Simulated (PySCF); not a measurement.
Gas-phase reaction: GaOH + 2 NH₃ ⇌ GaH₃.NH₃ + NO + H

Energies from PySCF (xtb for GFN2), thermal terms from the rigid-rotor harmonic-oscillator model, ideal gas at 1 bar. † marks an energy on the PBE0/def2-TZVP geometry and frequencies; other levels use their own. MP2 freezes the core. 6-31G* has spherical d functions here. Open shells (unrestricted): NO (multiplicity 2, electronic degeneracy 4), H (multiplicity 2); the rest are closed-shell singlets. GFN2 has no spin-polarisation term. Spin-orbit splitting is ignored; it lowers the true energy and changes the entropy of NO. B3LYP is the form with VWN-RPA correlation. Ga: all electrons, no relativistic terms. Adducts (GaH₃.NH₃) have no counterpoise correction, and HF, PBE, BLYP, B3LYP and PBE0 lack dispersion. GaOH, GaH₃.NH₃: computed as isolated molecules; such fragments, hydroxides, amides, oligomers or adducts are transient or little studied in the gas. MP2 isn't extrapolated to the basis-set limit; its ΔH°(298 K) is 460.5 kJ in def2-SVP and 540.6 kJ in def2-TZVPP. The harmonic model lacks anharmonicity and excited electronic states, which grow with temperature; levels with a mode under 35 cm⁻¹ are left out. Soft modes under 120 cm⁻¹ make the harmonic entropy rough for GaH₃.NH₃. Warning, point group unlike the PBE0 one: GaOH (GFN2-xTB).

ΔH° and ΔS° at 298 K: B3LYP/6-31G* 493 kJ, -22 J/K; B3LYP/def2-TZVP† 553 kJ, -23 J/K; GFN2-xTB 797 kJ, -4 J/K; M06-2X/def2-TZVP† 551 kJ, -23 J/K; MP2/def2-SVP† 461 kJ, -23 J/K.

With the heat capacities included, give log10 K (1 bar) at 500, 800, 1200, 1800, 2000 K from B3LYP/6-31G*, B3LYP/def2-TZVP†, GFN2-xTB, M06-2X/def2-TZVP†, MP2/def2-SVP†.


```json
[
 {"T (K)": "500", "B3LYP/6-31G*": "-52.5", "B3LYP/def2-TZVP†": "-58.8", "GFN2-xTB": "-83.3", "M06-2X/def2-TZVP†": "-58.6", "MP2/def2-SVP†": "-49.2"},
 {"T (K)": "800", "B3LYP/6-31G*": "-32.9", "B3LYP/def2-TZVP†": "-36.9", "GFN2-xTB": "-51.7", "M06-2X/def2-TZVP†": "-36.7", "MP2/def2-SVP†": "-30.8"},
 {"T (K)": "1200", "B3LYP/6-31G*": "-21.7", "B3LYP/def2-TZVP†": "-24.4", "GFN2-xTB": "-33.9", "M06-2X/def2-TZVP†": "-24.3", "MP2/def2-SVP†": "-20.4"},
 {"T (K)": "1800", "B3LYP/6-31G*": "-14.1", "B3LYP/def2-TZVP†": "-15.9", "GFN2-xTB": "-21.9", "M06-2X/def2-TZVP†": "-15.8", "MP2/def2-SVP†": "-13.2"},
 {"T (K)": "2000", "B3LYP/6-31G*": "-12.5", "B3LYP/def2-TZVP†": "-14.1", "GFN2-xTB": "-19.4", "M06-2X/def2-TZVP†": "-14.1", "MP2/def2-SVP†": "-11.7"}
]
```
